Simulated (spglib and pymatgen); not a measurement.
This cell was written in a non-standard basis with a shifted origin.

```cif
data_Ni6Te4
_chemical_formula_sum 'Ni6 Te4'
_space_group_name_H-M_alt 'P 1'
_space_group_IT_number 1
_cell_length_a 8.42450
_cell_length_b 10.29178
_cell_length_c 9.56996
_cell_angle_alpha 21.586
_cell_angle_beta 133.688
_cell_angle_gamma 118.485
loop_
_space_group_symop_operation_xyz
  'x, y, z'
loop_
_atom_site_label
_atom_site_type_symbol
_atom_site_fract_x
_atom_site_fract_y
_atom_site_fract_z
_atom_site_occupancy
Ni1 Ni 0.26217 0.77740 0.48706 1
Ni2 Ni 0.80145 0.23812 0.32319 1
Ni3 Ni 0.48605 0.05352 0.92705 1
Ni4 Ni 0.77950 0.26007 0.01895 1
Ni5 Ni 0.02533 0.51424 0.76318 1
Ni6 Ni 0.50800 0.03157 0.23129 1
Te1 Te 0.04705 0.49252 0.06376 1
Te2 Te 0.24045 0.79912 0.18648 1
Te3 Te 0.74758 0.29199 0.70424 1
Te4 Te 0.53992 0.99965 0.54600 1
```

Q: Reduce this cell to its standard setting and name the space group.

A: Monoclinic, point group 2/m, Pearson symbol mP10; the primitive cell holds 10 atoms. Sites, in one of the equivalent choices of origin:

Space group P2₁/m (No. 11); a = 6.0699 Å, b = 3.7864 Å, c = 7.5257 Å, α = γ = 90.00°, β = 91.19°

```
atom  site  symmetry       x       y       z
----  ----  --------  ------  ------  ------
Ni      2e         m  0.7096  0.2500  0.3673
Ni      2e         m  0.0081  0.7500  0.3723
Ni      2e         m  0.0065  0.2500  0.1249
Te      2e         m  0.2747  0.2500  0.8785
Te      2e         m  0.2853  0.2500  0.3820
```

Structure: Materials Project mp-31103, relaxed with DFT. Worked out with spglib and pymatgen to 0.01 Å.
